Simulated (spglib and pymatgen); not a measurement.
Li3AlF6: orthorhombic, a = 9.3996 Å, b = 8.1516 Å, c = 4.8326 Å, α = 90.00°, β = 90.00°, γ = 90.00°.

Question: Give the spacings of the planes (010) and (013) and the angle between them.

Answer: d(010) = 8.152 Å, d(013) = 1.580 Å, angle between normals 78.8°; both lie in the zone [100].

Question: Compute d for (-2 3 0) and (2 0 -1) and their interplanar angle.

Answer: d(-2 3 0) = 2.352 Å, d(2 0 -1) = 3.369 Å, angle between normals 111.0°; both lie in the zone [-3 -2 -6].

Question: Give the spacings of the planes (-1 2 3) and (301) and the angle between them.

Answer: d(-1 2 3) = 1.479 Å, d(301) = 2.629 Å, angle between normals 68.4°; both lie in the zone [1 5 -3].

The structure is the DFT-relaxed one (GGA, GGA+U or r2SCAN) of Materials Project entry mp-556020. (spglib and pymatgen; tolerance 0.01 Å.)
